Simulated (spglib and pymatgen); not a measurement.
Film: Sn2Ir, Fm-3m (No. 225), a = b = c = 6.3670 Å, α = β = γ = 90.00°.

Substrate: Ge, Fd-3m, origin choice 1 (No. 227), a = b = c = 5.6749 Å, α = β = γ = 90.00°; face (001).

### Question
How well do low-index faces of Sn2Ir match Ge (001)? Give a small common cell within about 3 % in length and 1 % in angle.

### Answer
One answer among several that fit: lattice matching after Zur and McGill, cells up to 250 Å², about 3 % in length and 1 % in angle, strain as put on the film; geometry alone, chemistry at the interface ignored.

```tsv
film face	film meshes	substrate meshes	area (Å²)	side 1 (Å)	side 2 (Å)	angle (°)	strain 1 (%)	strain 2 (%)
(001)	4	5	80.5	8.97	8.97	90.0	-0.4	-0.4
(110)	none	–	–	–	–	–	–	–
(111)	7	8	128.8	8.03	16.54	76.0	+2.9	+1.9
(211)	none	–	–	–	–	–	–	–
```

Ge: Structure: Materials Project mp-32, relaxed with DFT.

The structure is the DFT-relaxed one (GGA, GGA+U or r2SCAN) of Materials Project entry mp-2083. (spglib and pymatgen; tolerance 0.01 Å.)
